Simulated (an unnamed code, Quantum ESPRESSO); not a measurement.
## One structure in several programs: Be₅Pt (P1, 6 atoms in the cell)

Zone-centre phonon calculation.

```xyz
6
Lattice="0.0000 2.9813 2.9813 2.9813 0.0000 2.9813 2.9813 2.9813 0.0000" Properties=species:S:1:pos:R:3 pbc="T T T"
Be     1.5277     1.5001     1.5595
Be     2.1835     2.2605     3.7205
Be     2.2524     3.6781     2.1752
Be     3.7743     3.7407     3.6854
Be     3.7159     2.2118     2.2790
Pt    -0.0379     0.0246    -0.0037
```

Shared settings, as the unnamed code writes them: kpoints.mp_grid.grid = 5 5 5; scf.occupations.method = fermi_dirac; scf.occupations.width = 0.136 eV. Potentials and cutoffs stand in the table.

```tsv
code	model	highest zone-centre frequency (cm⁻¹)	cutoff
Quantum ESPRESSO	LDA (PZ), PSlibrary PAW (LDA) pseudopotentials	844	45 Ry
unnamed code	LDA (PW92), default PAW files made with PBE	843	420 eV
```

On the unnamed code's run: spin-orbit coupling is off. Spin polarisation is off.

The spread over the programs that give each value: highest zone-centre frequency within 1.0 cm⁻¹.

The same LDA comes in different parametrisations, which differ slightly.

The starting cell comes from a database of computed structures (which also holds hypothetical and non-ambient phases and stackings), without a prior relaxation at this level. Its atoms were displaced at random from the sites of space group no. 216.

Keys are those of the unnamed code.
